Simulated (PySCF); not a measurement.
Gas-phase reaction: 2 Ge3H8 + H2 → 3 Ge2H6

Energies from PySCF, thermal terms from the rigid-rotor harmonic-oscillator model, ideal gas at 1 bar. † marks an energy on the PBE0/def2-TZVP geometry and frequencies; other levels use their own. MP2 and CCSD(T) freeze the core. 6-31G* has spherical d functions here. All species are closed-shell singlets. B3LYP is the form with VWN-RPA correlation. Ge: all electrons, no relativistic terms. MP2 isn't extrapolated to the basis-set limit; its ΔH°(298 K) is 18.1 kJ in def2-SVP and 34.1 kJ in def2-TZVPP. CCSD(T) isn't extrapolated to the basis-set limit. The harmonic model lacks anharmonicity and excited electronic states, which grow with temperature; levels with a mode under 35 cm⁻¹ are left out. Internal rotation in Ge3H8, Ge2H6 is treated as a harmonic vibration of one conformer, which makes the entropy rough.

ΔH° and ΔS° at 298 K: B3LYP/6-31G* 16 kJ, -6 J/K; CCSD(T)/def2-SVP† 10 kJ, -4 J/K; M06-2X/def2-TZVP† 29 kJ, -4 J/K; MP2/def2-SVP† 18 kJ, -4 J/K.

Task: With the heat capacities included, give log10 K (1 bar) at 500, 1000, 1600, 2000, 2500 K from B3LYP/6-31G*, CCSD(T)/def2-SVP†, M06-2X/def2-TZVP†, MP2/def2-SVP†.

Result: 
| T (K) | B3LYP/6-31G* | CCSD(T)/def2-SVP† | M06-2X/def2-TZVP† | MP2/def2-SVP† |
|---|---|---|---|---|
| 500 | -2.2 | -1.4 | -3.4 | -2.2 |
| 1000 | -1.7 | -1.3 | -2.3 | -1.7 |
| 1600 | -1.6 | -1.3 | -1.9 | -1.6 |
| 2000 | -1.6 | -1.4 | -1.8 | -1.6 |
| 2500 | -1.6 | -1.4 | -1.8 | -1.5 |
